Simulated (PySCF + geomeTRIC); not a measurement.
Calculation: B3LYP-D3(BJ)/def2-TZVP (PySCF + geomeTRIC). fastk is a local helper that only speeds up exchange builds. No frequencies were computed at this level.

```python
import json, numpy as np
from pyscf import gto, dft
from fastk import lowrank_exchange
atoms = """
Al    -0.001036     0.563445    -0.000001
H     -1.334108    -0.284187     0.000005
H      1.335145    -0.279258    -0.000004
"""
def scf(charge, spin, dm0=None):
    mol = gto.M(atom=atoms, basis='def2-tzvp', ecp={}, charge=charge, spin=spin, verbose=3, max_memory=3780)
    mf = dft.KS(mol, xc='b3lyp').density_fit(auxbasis="def2-universal-jkfit")
    mf.disp = 'd3bj'
    mf.grids.level = 3
    mf.conv_tol = 1e-8
    mf.max_cycle = 60
    mf.kernel(dm0)
    if not mf.converged:
        mf = mf.newton().run(mf.mo_coeff, mf.mo_occ).undo_soscf()
    return mf
mf = scf(0, 1)
lowrank_exchange(mf)  # same exchange matrices as the stock routine, built faster for response steps
mo, _, stable, _ = mf.stability(return_status=True)
if not stable:
    mf.kernel(mf.make_rdm1(mo, mf.mo_occ))
del mf.get_jk
from pyscf.geomopt.geometric_solver import kernel as optimize
path = []
done, mol = optimize(mf, maxsteps=80, assert_convergence=False, callback=lambda env: path.append((env["energy"], bool(env["g_scanner"].converged))))
res = dict(converged=bool(done and path[-1][1]), energy=path[-1][0], path=[e for e, c in path], xyz=mol.atom_coords(unit="Angstrom").tolist(), nao=mol.nao)
json.dump(res, open("result.json", "w"))
```

Output:

```
converged SCF energy = -243.592894442863  <S^2> = 0.7517477  2S+1 = 2.0017469
<class 'pyscf.df.df_jk.DFUKS'> wavefunction is stable in the internal stability analysis
Geometry optimization cycle 1
converged SCF energy = -243.592894442905  <S^2> = 0.75174712  2S+1 = 2.0017464
cycle 1: E = -243.592894443  dE = -243.593  norm(grad) = 0.00795792
Geometry optimization cycle 2
converged SCF energy = -243.593183813758  <S^2> = 0.75182626  2S+1 = 2.0018254
cycle 2: E = -243.593183814  dE = -0.000289371  norm(grad) = 0.000977062
Geometry optimization cycle 3
converged SCF energy = -243.59319415612  <S^2> = 0.75182362  2S+1 = 2.0018228
cycle 3: E = -243.593194156  dE = -1.03424e-05  norm(grad) = 0.000422396
Geometry optimization cycle 4
converged SCF energy = -243.59319499324  <S^2> = 0.75181848  2S+1 = 2.0018177
cycle 4: E = -243.593194993  dE = -8.3712e-07  norm(grad) = 8.89948e-05
Geometry optimization cycle 5
converged SCF energy = -243.593195013915  <S^2> = 0.75181734  2S+1 = 2.0018165
cycle 5: E = -243.593195014  dE = -2.06752e-08  norm(grad) = 9.77481e-06
<class 'geometric.internal.Distance'> : 2
<class 'geometric.internal.Angle'> : 1
<class 'geometric.internal.TranslationX'> : 1
<class 'geometric.internal.TranslationY'> : 1
<class 'geometric.internal.TranslationZ'> : 1
<class 'geometric.internal.RotationA'> : 1
<class 'geometric.internal.RotationB'> : 1
<class 'geometric.internal.RotationC'> : 1
Step    0 : Gradient = 4.595e-03/5.320e-03 (rms/max) Energy = -243.5928944429
Step    1 : Displace = 2.459e-02/2.970e-02 (rms/max) Trust = 1.000e-01 (=) Grad = 5.641e-04/6.286e-04 (rms/max) E (change) = -243.5931838138 (-2.894e-04) Quality = 1.104
Step    2 : Displace = 5.613e-03/6.056e-03 (rms/max) Trust = 1.414e-01 (+) Grad = 2.439e-04/3.393e-04 (rms/max) E (change) = -243.5931941561 (-1.034e-05) Quality = 1.203
Step    3 : Displace = 1.547e-03/1.772e-03 (rms/max) Trust = 2.000e-01 (+) Grad = 5.138e-05/5.830e-05 (rms/max) E (change) = -243.5931949932 (-8.371e-07) Quality = 1.109
Step    4 : Displace = 1.352e-04/1.836e-04 (rms/max) Trust = 2.828e-01 (+) Grad = 5.643e-06/6.408e-06 (rms/max) E (change) = -243.5931950139 (-2.068e-08) Quality = 1.100
Converged! =D
```

Cost: roughly 25 core-seconds.
